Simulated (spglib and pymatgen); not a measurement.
BaTaS3: a form to analyse

This cell was written in a non-standard basis with a shifted origin.

```xyz
10
Lattice="-3.4729 6.0152 0.0000 10.4187 -6.0152 -5.7067 -6.9458 0.0000 0.0000" Properties=species:S:1:pos:R:3 pbc="T T T"
Ba    -5.1909     2.8242    -1.7740
Ba    -1.7180     0.8192    -4.6274
S     -1.7180     2.7946    -1.7740
S     -0.0072    -0.1686    -1.7740
S     -0.0072    -2.2033    -4.6274
S     -3.4289    -0.1686    -1.7740
S      3.5169    -2.2033    -4.6274
S      1.7549     0.8487    -4.6274
Ta    -8.6638     4.8293    -0.3473
Ta     1.7549    -1.1860    -3.2007
```

Reduce this cell to its standard setting and name the space group.

Hexagonal, point group 6/mmm, Pearson symbol hP10; the primitive cell holds 10 atoms. Sites, in one of the equivalent choices of origin:

Space group P6₃/mmc (No. 194); a = 6.946 Å, b = 6.946 Å, c = 5.707 Å, α = 90.00°, β = 90.00°, γ = 120.00°

| atom | site | symmetry | x | y | z |
|---|---|---|---|---|---|
| Ba | 2d | -6m2 | 0.6667 | 0.3333 | 0.2500 |
| Ta | 2a | -3m. | 0.0000 | 0.0000 | 0.0000 |
| S | 6h | mm2 | 0.1691 | 0.3383 | 0.2500 |

The structure is the DFT-relaxed one (GGA, GGA+U or r2SCAN) of Materials Project entry mp-4001. (spglib and pymatgen; tolerance 0.01 Å.)
